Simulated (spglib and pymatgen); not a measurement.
**Pb4SeS3 structure problem**

The cell below is in an arbitrary setting: basis, origin, orientation and order of atoms are not standard.

```cif
data_Pb4S3Se
_chemical_formula_sum 'Pb4 S3 Se1'
_space_group_name_H-M_alt 'P 1'
_space_group_IT_number 1
_cell_length_a 14.76072
_cell_length_b 27.94190
_cell_length_c 27.94190
_cell_angle_alpha 8.745
_cell_angle_beta 22.409
_cell_angle_gamma 14.419
loop_
_space_group_symop_operation_xyz
  'x, y, z'
loop_
_atom_site_label
_atom_site_type_symbol
_atom_site_fract_x
_atom_site_fract_y
_atom_site_fract_z
_atom_site_occupancy
Pb1 Pb 0.57627 0.13616 0.26489 1
Pb2 Pb 0.33067 0.62735 0.26489 1
Pb3 Pb 0.82786 0.63298 0.26489 1
Pb4 Pb 0.07908 0.13053 0.26489 1
S1 S 0.70477 0.87916 0.26489 1
S2 S 0.20217 0.88436 0.26489 1
S3 S 0.45347 0.38176 0.26489 1
Se1 Se 0.95347 0.38176 0.26489 1
```

Q: Determine the space group and list the independent atoms.

A: Trigonal, point group -3m, Pearson symbol hR8; the primitive cell holds 8 atoms. Sites, in one of the equivalent choices of origin:

Space group R-3m, hexagonal axes (No. 166); a = 4.2607 Å, b = 4.2607 Å, c = 41.7501 Å, α = 90.00°, β = 90.00°, γ = 120.00°

```tsv
atom	site	symmetry	x	y	z
Pb	6c	3m	0.0000	0.0000	0.1256
Pb	6c	3m	0.0000	0.0000	0.3772
Se	3a	-3m	0.0000	0.0000	0.0000
S	6c	3m	0.0000	0.0000	0.2487
S	3b	-3m	0.0000	0.0000	0.5000
```

Coordinates from mp-1219960 of the Materials Project (computed, not measured). By spglib and pymatgen, symprec 0.01 Å.
